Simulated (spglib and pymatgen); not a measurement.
Film: BaCu, P6₃/mmc (No. 194), a = b = 4.4349 Å, c = 16.8608 Å, α = β = 90.00°, γ = 120.00°.

Substrate: Si, Fd-3m, origin choice 1 (No. 227), a = b = c = 5.4437 Å, α = β = γ = 90.00°; face (110).

How well do low-index faces of BaCu match Si (110)? Give a small common cell within about 3 % in length and 1 % in angle.

This is not unique; one that fits is lattice matching after Zur and McGill, cells up to 250 Å², about 3 % in length and 1 % in angle, strain as put on the film; geometry alone, chemistry at the interface ignored.

```csv
film face,film meshes,substrate meshes,area (Å²),side 1 (Å),side 2 (Å),angle (°),strain 1 (%),strain 2 (%)
(001),5,4,83.8,7.70,11.55,70.5,+0.2,-1.6
(100),none,–,–,–,–,–,–,–
(110),none,–,–,–,–,–,–,–
(101),none,–,–,–,–,–,–,–
```

Si: The structure is the DFT-relaxed one (GGA, GGA+U or r2SCAN) of Materials Project entry mp-149.

Structure: Materials Project mp-30428, relaxed with DFT. Worked out with spglib and pymatgen to 0.01 Å.
